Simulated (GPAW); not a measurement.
## STM contrast on Nb2NO2 MXene monolayer

What would a tunnelling microscope show on Nb2NO2 MXene monolayer?

Main program and level: GPAW 26.7.0; GPAW, PAW setups; layer in a repeated cell with vacuum, relaxation of atoms and in-plane cell, in the first sound run; inputs show where later runs differ.

## (1) Set-up

The cell holds 5 atoms: 2 O, 2 Nb and 1 N. Cell: a = 3.079 Å, b = 3.079 Å, c = 18.798 Å, α = 90.0°, β = 90.0°, γ = 120.0°. Vacuum lies along c.

## (2) Relaxation

The atoms are relaxed first, since the surface dipole, and with it the work function, follows the positions of the outer layers.

The input, run.py:

```python
import json
import numpy as np
from ase import Atoms
from ase.filters import FrechetCellFilter
from ase.optimize import BFGS
from gpaw import GPAW, PW

slab = Atoms(
    ['O', 'Nb', 'N', 'Nb', 'O'],
    positions=[
        [-0.00000, 1.77771, 7.00000],
        [1.53954, 0.88885, 8.18417],
        [0.00000, 0.00000, 9.39909],
        [-0.00000, 1.77771, 10.61401],
        [1.53954, 0.88885, 11.79818]],
    cell=[[3.07908, 0.0, 0.0], [-1.53954, 2.66656, 0.0], [0.0, 0.0, 18.7982]],
    pbc=[True, True, True])

slab.calc = GPAW(mode=PW(600), xc='PBE', kpts={'size': (12, 12, 1), 'gamma': True},
                 occupations={'name': 'fermi-dirac', 'width': 0.05}, nbands='160%',
                 convergence={'density': 1e-05}, maxiter=200,
                 symmetry={'tolerance': 1e-3}, txt='slab.txt')
result = {}
# The in-plane cell is free; stress needs a cell that repeats along all three vectors
path = []
opt = BFGS(FrechetCellFilter(slab, mask=[1, 1, 0, 0, 0, 1]), maxstep=0.2)
opt.attach(lambda: path.append((slab.get_potential_energy(), slab.positions.tolist(), slab.get_forces().tolist())))
result['relaxed'] = bool(opt.run(fmax=0.02, steps=45))
result['path'] = path
result['cell'] = slab.cell.tolist()
print('in-plane lattice', slab.cell.cellpar().round(4)[[0, 1, 5]])
energy = slab.get_potential_energy()
fermi = slab.calc.get_fermi_level()
v = slab.calc.get_electrostatic_potential().mean((0, 1)) - fermi
n = slab.calc.get_pseudo_density().mean((0, 1))
L = slab.cell[2, 2]
z = np.arange(len(v)) * L / len(v)
low, high = slab.positions[:, 2].min(), slab.positions[:, 2].max()
below, above = np.interp([low - 4.8, high + 4.8], z, v)
slopes = [np.interp(x, z, np.gradient(v, z)) for x in (low - 4.8, high + 4.8)]
eps = np.array([[slab.calc.get_eigenvalues(k, s) for k in range(len(slab.calc.get_ibz_k_points()))]
                for s in range(slab.calc.get_number_of_spins())]) - fermi
top, bottom = eps[eps < 0].max(), eps[eps > 0].min()
dipole = slab.get_dipole_moment()[2]
print(f'energy {energy:.4f} eV, Fermi level {fermi:.4f} eV, dipole {dipole:.5f} e A')
print(f'potential 4.8 A off the faces, from the Fermi level: lower {below:.4f} eV, upper {above:.4f} eV')
print(f'slope of the potential there: lower {slopes[0]:.5f}, upper {slopes[1]:.5f} eV/A')
print(f'nearest levels on the mesh: {top:.4f} and {bottom:.4f} eV')
print('magnetic moment', round(slab.get_magnetic_moment(), 3))
result.update(energy=energy, fermi=fermi, dipole=dipole, below=below, above=above, slopes=slopes, edges=[top, bottom],
              z=z.tolist(), v=v.tolist(), n=n.tolist(), positions=slab.positions.tolist(),
              forces=slab.get_forces(apply_constraint=False).tolist(), moments=slab.get_magnetic_moments().tolist())
json.dump(result, open('result.json', 'w'))
```

Launch:

```
> OMP_NUM_THREADS=1 OPENBLAS_NUM_THREADS=1 python run.py
```

The program printed:

```text
Step          Energy          fmax
BFGS:    0      -48.357831        1.468869
BFGS:    1      -48.434072        0.887699
BFGS:    2      -48.460798        0.385637
BFGS:    3      -48.467734        0.417483
BFGS:    4      -48.484655        0.224203
BFGS:    5      -48.489749        0.207276
BFGS:    6      -48.499455        0.147666
BFGS:    7      -48.508053        0.151028
BFGS:    8      -48.516568        0.088185
BFGS:    9      -48.518081        0.020884
BFGS:   10      -48.517795        0.001385
in-plane lattice [  3.0915   3.0915 120.    ]
energy -48.5098 eV, Fermi level 0.3435 eV, dipole -0.00030 e A
potential 4.8 A off the faces, from the Fermi level: lower 5.6417 eV, upper 5.6434 eV
slope of the potential there: lower -0.00091, upper 0.00019 eV/A
nearest levels on the mesh: -0.0091 and 0.0173 eV
magnetic moment 0.0
```

Run time: 12 min. Hardware: 1 thread of Intel Xeon Platinum 8488C (Sapphire Rapids), shared host; peak memory 0.45 GiB.

Numbers from this step:

```yaml
dipole_along_the_normal: -2.95e-4 e·Å
levels_nearest_the_fermi_level_on_the_mesh: -0.009062, 0.01730 eV from the Fermi level
```

Table of electrostatic potential energy of an electron (without an applied field's), less the Fermi level, planar mean by z:

```
z (Å)  electrostatic potential energy of an electron (without an applied field's), less the Fermi level, planar mean (eV)
  0.0                                                                                                                5.64
  0.5                                                                                                                5.64
  1.0                                                                                                                5.64
  1.5                                                                                                                5.64
  2.0                                                                                                                5.64
  2.5                                                                                                                5.64
  3.0                                                                                                                5.64
  3.5                                                                                                                5.64
  4.0                                                                                                                5.64
  4.5                                                                                                                5.64
  5.0                                                                                                                5.63
  5.5                                                                                                                5.56
  6.0                                                                                                                5.18
  6.5                                                                                                                2.69
  7.0                                                                                                               -9.66
  7.5                                                                                                               -11.3
  8.0                                                                                                               -23.2
  8.5                                                                                                               -20.1
  9.0                                                                                                               -10.1
  9.5                                                                                                               -14.3
 10.0                                                                                                               -12.0
 10.5                                                                                                               -24.6
 11.0                                                                                                               -17.6
 11.5                                                                                                               -11.7
 12.0                                                                                                               -3.18
 12.5                                                                                                                4.26
 13.0                                                                                                                5.42
 13.5                                                                                                                5.60
 14.0                                                                                                                5.64
 14.5                                                                                                                5.64
 15.0                                                                                                                5.64
 15.5                                                                                                                5.64
 16.0                                                                                                                5.64
 16.5                                                                                                                5.64
 17.0                                                                                                                5.64
 17.5                                                                                                                5.64
 18.0                                                                                                                5.64
 18.5                                                                                                                5.64
```

Table of pseudo valence density, planar mean by z:

```
z (Å)  pseudo valence density, planar mean (e/Å³)
 0.00                                           0
 0.52                                           0
 1.04                                           0
 1.57                                           0
 2.09                                           0
 2.44                                           0
 2.96                                           0
 3.48                                      5.4e-6
 4.00                                      2.8e-5
 4.53                                      1.6e-4
 5.05                                     0.00102
 5.57                                     0.00675
 6.09                                      0.0484
 6.61                                       0.351
 6.96                                       0.833
 7.48                                       0.793
 8.01                                        1.30
 8.53                                       0.993
 9.05                                       0.705
 9.57                                       0.766
10.10                                       0.742
10.62                                        1.47
11.14                                       0.799
11.66                                       0.944
12.01                                       0.595
12.53                                      0.0952
13.05                                      0.0130
13.58                                     0.00192
14.10                                      3.0e-4
14.62                                      5.1e-5
15.14                                      9.0e-6
15.67                                      2.0e-6
16.19                                           0
16.54                                           0
17.06                                           0
17.58                                           0
18.10                                           0
18.62                                           0
```

The relaxation lowered the energy of the cell by 0.159 eV (energies extrapolated to zero smearing; the optimiser's log prints free energies). The largest force left on a free atom is 0.0013 eV/Å.

## (3) Plane waves, PBE

With the geometry fixed, the planar mean of the potential gives the vacuum level on each side.

This step: GPAW, PAW setups; slab in vacuum (GPAW 26.7.0).

The cell differs from the one that the last finished run ended in (c 18.798 → 18.587 Å).

The input, run.py:

```python
import json
import numpy as np
from ase import Atoms
from ase.dft.stm import STM
from gpaw import GPAW, PW

slab = Atoms(
    ['O', 'Nb', 'N', 'Nb', 'O'],
    positions=[
        [0.00000, 1.78490, 7.00000],
        [1.54577, 0.89244, 8.08384],
        [-0.00000, -0.00000, 9.29350],
        [0.00000, 1.78490, 10.50316],
        [1.54577, 0.89244, 11.58699]],
    cell=[[3.09153, -0.0, 0.0], [-1.54577, 2.67734, 0.0], [0.0, 0.0, 18.587]],
    pbc=[True, True, False])

slab.calc = GPAW(mode=PW(500), xc='PBE', kpts={'size': (12, 12, 1), 'gamma': True},
                 occupations={'name': 'fermi-dirac', 'width': 0.05}, nbands='160%',
                 convergence={'density': 1e-05}, maxiter=200,
                 poissonsolver={'dipolelayer': 'xy'},
                 symmetry={'tolerance': 1e-3}, txt='slab.txt')
result = {}
energy = slab.get_potential_energy()
fermi = slab.calc.get_fermi_level()
v = slab.calc.get_electrostatic_potential().mean((0, 1)) - fermi
n = slab.calc.get_pseudo_density().mean((0, 1))
L = slab.cell[2, 2]
z = np.arange(len(v)) * L / len(v)
low, high = slab.positions[:, 2].min(), slab.positions[:, 2].max()
below, above = np.interp([low - 4.8, high + 4.8], z, v)
slopes = [np.interp(x, z, np.gradient(v, z)) for x in (low - 4.8, high + 4.8)]
eps = np.array([[slab.calc.get_eigenvalues(k, s) for k in range(len(slab.calc.get_ibz_k_points()))]
                for s in range(slab.calc.get_number_of_spins())]) - fermi
top, bottom = eps[eps < 0].max(), eps[eps > 0].min()
dipole = slab.get_dipole_moment()[2]
print(f'energy {energy:.4f} eV, Fermi level {fermi:.4f} eV, dipole {dipole:.5f} e A')
print(f'potential 4.8 A off the faces, from the Fermi level: lower {below:.4f} eV, upper {above:.4f} eV')
print(f'slope of the potential there: lower {slopes[0]:.5f}, upper {slopes[1]:.5f} eV/A')
print(f'nearest levels on the mesh: {top:.4f} and {bottom:.4f} eV')
print('magnetic moment', round(slab.get_magnetic_moment(), 3))
result.update(energy=energy, fermi=fermi, dipole=dipole, below=below, above=above, slopes=slopes, edges=[top, bottom],
              z=z.tolist(), v=v.tolist(), n=n.tolist(), positions=slab.positions.tolist(),
              forces=slab.get_forces(apply_constraint=False).tolist(), moments=slab.get_magnetic_moments().tolist())

# Images need the states of the whole zone, up to time reversal
slab.calc = slab.calc.fixed_density(symmetry={'point_group': False}, txt='states.txt', nbands='250%',
                                    convergence={'bands': 'CBM+1.3'})
stm = STM(slab)
result['stm'] = []
for bias in [-1.0, 1.0]:
    height = high + 4.0
    current = stm.get_averaged_current(bias, height)
    x, y, h = stm.scan(bias, current)
    i, f = divmod(height / L * stm.ldos.shape[2], 1)
    I = abs((1 - f) * stm.ldos[:, :, int(i)] + f * stm.ldos[:, :, int(i) + 1])
    print(f'bias {bias} V: mean current at 4.0 A {current:.4e}, corrugation {np.ptp(h):.4f} A')
    result['stm'].append(dict(bias=bias, current=current, h=(h - high).tolist(), I=I.tolist()))
json.dump(result, open('result.json', 'w'))
```

The program printed:

```text
energy -47.4020 eV, Fermi level 0.4165 eV, dipole -0.00005 e A
potential 4.8 A off the faces, from the Fermi level: lower 5.6416 eV, upper 5.6428 eV
slope of the potential there: lower 0.00024, upper -0.00024 eV/A
nearest levels on the mesh: -0.0099 and 0.0155 eV
magnetic moment 0.0
bias -1.0 V: mean current at 4.0 A 2.6900e-07, corrugation 0.2599 A
bias 1.0 V: mean current at 4.0 A 1.9960e-07, corrugation 0.4232 A
```

Wall time 3.5 min (1 thread); peak memory 0.6 GiB.

This step gave:

```
dipole along the normal                    : -4.71e-5 e·Å
levels nearest the Fermi level on the mesh : -0.009905, 0.01548 eV from the Fermi level
upper work function                        : 5.643 eV
lower work function                        : 5.642 eV
corrugation -1                             : 0.2599 Å
corrugation 1                              : 0.4232 Å
```

Electrostatic potential energy of an electron (without an applied field's), less the Fermi level, planar mean against z:

z (Å), electrostatic potential energy of an electron (without an applied field's), less the Fermi level, planar mean (eV) and a bar from the least value:
```
      0.0        5.6 ##############################
      0.5        5.6 ##############################
      1.0        5.6 ##############################
      1.5        5.6 ##############################
      2.0        5.6 ##############################
      2.5        5.6 ##############################
      3.0        5.6 ##############################
      3.5        5.6 ##############################
      4.0        5.6 ##############################
      4.5        5.6 ##############################
      5.0        5.6 ##############################
      5.5        5.5 ##############################
      6.0        5.0 #############################
      6.5        1.3 ##########################
      7.0      -11.8 #############
      7.5      -12.8 ############
      8.0      -24.9 
      8.5      -16.9 ########
      9.0      -10.8 ##############
      9.5      -12.3 #############
     10.0      -14.5 ##########
     10.5      -25.3 
     11.0      -14.7 ##########
     11.5      -12.3 #############
     12.0       -0.4 ########################
     12.5        4.7 #############################
     13.0        5.5 ##############################
     13.5        5.6 ##############################
     14.0        5.6 ##############################
     14.5        5.6 ##############################
     15.0        5.6 ##############################
     15.5        5.6 ##############################
     16.0        5.6 ##############################
     16.5        5.6 ##############################
     17.0        5.6 ##############################
     17.5        5.6 ##############################
     18.0        5.6 ##############################
```

The pseudo valence density, planar mean by z:

z (Å), pseudo valence density, planar mean (e/Å³) and a bar:
```
     0.00       0.00 
     0.58       0.00 
     0.97       0.00 
     1.55       0.00 
     1.94       0.00 
     2.52       0.00 
     2.90       0.00 
     3.49       0.00 
     4.07       0.00 
     4.45       0.00 
     5.03       0.00 
     5.42       0.01 
     6.00       0.05 #
     6.39       0.23 #####
     6.97       0.92 ###################
     7.55       0.80 ################
     7.94       1.36 ############################
     8.52       0.84 #################
     8.91       0.69 ##############
     9.49       0.76 ################
     9.87       0.67 ##############
    10.46       1.45 ##############################
    10.84       1.02 #####################
    11.42       0.91 ###################
    12.00       0.45 #########
    12.39       0.11 ##
    12.97       0.01 
    13.36       0.00 
    13.94       0.00 
    14.33       0.00 
    14.91       0.00 
    15.49       0.00 
    15.88       0.00 
    16.46       0.00 
    16.84       0.00 
    17.43       0.00 
    17.81       0.00 
    18.39       0.00
```

[end of part 1 of 2]

[Logs are printed without paths, hosts, clocks, repeated set-up lines and the standing remarks that a program may print on its own settings, such as how far it seeks lower states.]

[Hosts, paths, dates, database ids (printed as entryN), source tags and the programs' standing remarks are cut or masked in the printed files.]
